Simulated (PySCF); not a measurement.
Gas-phase reaction: 6 CH₃SiH₃ + C₆H₆ → 3 ethylsilane + 3 (CH₃)₂Si

Method: PySCF energies plus ideal-gas RRHO corrections (1 bar). † marks an energy on the PBE0/def2-TZVP geometry and frequencies; other levels use their own. All species are closed-shell singlets. (CH₃)₂Si: computed as isolated molecules; such fragments, hydroxides, amides, oligomers or adducts are transient or little studied in the gas.

LDA/def2-TZVP† gives ΔH°(298 K) = 395 kJ.

**Question.** What do PBE/def2-SVP, HF/def2-TZVP†, r2SCAN/def2-TZVP† give?

**Answer.** PBE/def2-SVP: 420 kJ; HF/def2-TZVP†: 486 kJ; r2SCAN/def2-TZVP†: 457 kJ. For scale, ΔH°(298 K) is 395 kJ at this level, 394 kJ at ωB97M-V/def2-TZVP†, and runs from 384 to 516 kJ over the 18 levels computed.
